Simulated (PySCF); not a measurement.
Gas-phase reaction: 3 H₃SiNH₂ + SiH₄ → 3 NH₃ + i-Si₄H₁₀

Method: PySCF energies plus ideal-gas RRHO corrections (1 bar). † marks an energy on the PBE0/def2-TZVP geometry and frequencies; other levels use their own. MP2 and CCSD(T) freeze the core. 6-31G* has spherical d functions here. All species are closed-shell singlets. B3LYP is the form with VWN-RPA correlation. H₃SiNH₂: computed as isolated molecules; such fragments, hydroxides, amides, oligomers or adducts are transient or little studied in the gas. MP2 isn't extrapolated to the basis-set limit; its ΔH°(298 K) is 130.1 kJ in def2-SVP and 138.6 kJ in def2-TZVPP. CCSD(T) isn't extrapolated to the basis-set limit. The harmonic model lacks anharmonicity and excited electronic states, which grow with temperature; levels with a mode under 35 cm⁻¹ are left out. Internal rotation in H₃SiNH₂, i-Si₄H₁₀ is treated as a harmonic vibration of one conformer, which makes the entropy rough.

```json
[
 {"level": "B3LYP/6-31G*", "ΔE electronic, kJ": "109", "ΔH°(298 K), kJ": "130", "ΔS°(298 K), J/K": "-5", "ΔG°(2500 K), kJ": "137"},
 {"level": "BLYP/def2-TZVP†", "ΔE electronic, kJ": "111", "ΔH°(298 K), kJ": "132", "ΔS°(298 K), J/K": "-11", "ΔG°(2500 K), kJ": "153"},
 {"level": "CCSD(T)/def2-SVP†", "ΔE electronic, kJ": "93", "ΔH°(298 K), kJ": "114", "ΔS°(298 K), J/K": "-11", "ΔG°(2500 K), kJ": "135"},
 {"level": "HF/def2-TZVP†", "ΔE electronic, kJ": "172", "ΔH°(298 K), kJ": "194", "ΔS°(298 K), J/K": "-11", "ΔG°(2500 K), kJ": "214"},
 {"level": "MP2/def2-SVP†", "ΔE electronic, kJ": "109", "ΔH°(298 K), kJ": "130", "ΔS°(298 K), J/K": "-11", "ΔG°(2500 K), kJ": "151"},
 {"level": "MP2/def2-TZVPP†", "ΔE electronic, kJ": "117", "ΔH°(298 K), kJ": "139", "ΔS°(298 K), J/K": "-11", "ΔG°(2500 K), kJ": "159"},
 {"level": "PBE/def2-TZVP†", "ΔE electronic, kJ": "60", "ΔH°(298 K), kJ": "81", "ΔS°(298 K), J/K": "-11", "ΔG°(2500 K), kJ": "102"},
 {"level": "LDA/def2-TZVP†", "ΔE electronic, kJ": "72", "ΔH°(298 K), kJ": "94", "ΔS°(298 K), J/K": "-11", "ΔG°(2500 K), kJ": "114"},
 {"level": "ωB97X-V/def2-TZVP†", "ΔE electronic, kJ": "107", "ΔH°(298 K), kJ": "129", "ΔS°(298 K), J/K": "-11", "ΔG°(2500 K), kJ": "150"}
]
```
ΔH° is lowest at PBE/def2-TZVP† and highest at HF/def2-TZVP†. No reference value is set beside these.
